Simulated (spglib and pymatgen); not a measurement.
## CrPtO₂ in R-3m

Space group R-3m, hexagonal axes (No. 166); a = b = 2.9277 Å, c = 18.1858 Å, α = β = 90.00°, γ = 120.00°

```
atom  site  symmetry       x       y       z
----  ----  --------  ------  ------  ------
Cr      3b       -3m  0.0000  0.0000  0.5000
Pt      3a       -3m  0.0000  0.0000  0.0000
O       6c        3m  0.0000  0.0000  0.1110
```

**Question.** Describe the stacking of atomic layers parallel to (100) and the surface mesh of an ideal cut.

**Answer.** Surface mesh 2.928 Å × 18.186 Å, angle 90.0°, area 53.24 Å². The stacking repeats (up to a lateral shift) every 0.845 Å. Layers (atoms within 0.1 Å grouped), per mesh:

```csv
layer,height (Å),atoms,gap to next (Å)
1,0.00,Cr O2 Pt,0.85
```

Structure: Materials Project mp-755584, relaxed with DFT. By spglib and pymatgen, symprec 0.01 Å.
